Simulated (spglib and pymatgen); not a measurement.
Space group P-42₁m (No. 113); a = b = 5.5643 Å, c = 3.4520 Å, α = β = γ = 90.00°

| atom | site | symmetry | x | y | z |
|---|---|---|---|---|---|
| Ca | 2c | 2.mm | 0.5000 | 0.0000 | 0.4019 |
| Fe | 2a | -4.. | 0.0000 | 0.0000 | 0.0000 |
| O | 4e | ..m | 0.2185 | 0.2815 | 0.1364 |

The cell is strained by -2 % along [100]; perpendicular directions and fractional coordinates are kept.

Task: What space group results, and how do the sites split?

Result: Orthorhombic, point group 222 (order 4, from 8), Pearson symbol oP8. Sites in one of the equivalent settings:

Space group P2₁2₁2 (No. 18); a = 5.4530 Å, b = 5.5643 Å, c = 3.4520 Å, α = β = γ = 90.00°

```csv
atom,site,symmetry,x,y,z
Ca,2b,..2,0.5000,0.0000,0.4019
Fe,2a,..2,0.0000,0.0000,0.0000
O,4c,1,0.2185,0.2815,0.1364
```

Structure: Materials Project mp-1079680, relaxed with DFT. (spglib and pymatgen; tolerance 0.01 Å.)
